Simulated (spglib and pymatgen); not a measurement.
# Cs$_{6}$Br$_{4}$O structure problem

```
CELL_PARAMETERS angstrom
      6.88350     3.97419     5.83120
     -6.88350     3.97419     5.83120
      0.00000    -7.94838     5.83120
ATOMIC_POSITIONS crystal
  Cs 0.05854 0.72022 0.93260
  Cs 0.94146 0.27978 0.06740
  Cs 0.93260 0.05854 0.72022
  Cs 0.06740 0.94146 0.27978
  Cs 0.72022 0.93260 0.05854
  Cs 0.27978 0.06740 0.94146
  Cs 0.56740 0.77978 0.44146
  Cs 0.43260 0.22022 0.55854
  Cs 0.77978 0.44146 0.56740
  Cs 0.22022 0.55854 0.43260
  Cs 0.44146 0.56740 0.77978
  Cs 0.55854 0.43260 0.22022
  Br 0.12757 0.37243 0.75000
  Br 0.87242 0.62757 0.25000
  Br 0.75000 0.12757 0.37242
  Br 0.25000 0.87243 0.62757
  Br 0.37242 0.75000 0.12757
  Br 0.62757 0.25000 0.87242
  Br 0.75000 0.75000 0.75000
  Br 0.25000 0.25000 0.25000
  O  0.00000 0.00000 0.00000
  O  0.50000 0.50000 0.50000
```

Problem. Convert this structure to an XYZ file.

Solution. 
```xyz
22
Lattice="6.8835 3.9742 5.8312 -6.8835 3.9742 5.8312 0.0000 -7.9484 5.8312" Properties=species:S:1:pos:R:3 pbc="T T T"
Cs    -4.5547    -4.3177     9.9793
Cs     4.5547     4.3177     7.5143
Cs     6.0166    -1.7856     9.9793
Cs    -6.0166     1.7856     7.5143
Cs    -1.4619     6.1033     9.9793
Cs     1.4619    -6.1033     7.5143
Cs    -1.4619     1.8451    10.4299
Cs     1.4619    -1.8451     7.0637
Cs     2.3288     0.3435    10.4299
Cs    -2.3288    -0.3435     7.0637
Cs    -0.8669    -2.1886    10.4299
Cs     0.8669     2.1886     7.0637
Br    -1.6854    -3.9742     7.2890
Br     1.6854     3.9742    10.2046
Br     4.2845     0.5275     7.2890
Br    -4.2845    -0.5275    10.2046
Br    -2.5990     3.4467     7.2890
Br     2.5990    -3.4467    10.2046
Br     0.0000     0.0000    13.1202
Br     0.0000     0.0000     4.3734
O      6.8835     3.9742     5.8312
O      0.0000     0.0000     8.7468
```

The structure is the DFT-relaxed one (GGA, GGA+U or r2SCAN) of Materials Project entry mp-1178399. (spglib and pymatgen; tolerance 0.01 Å.)
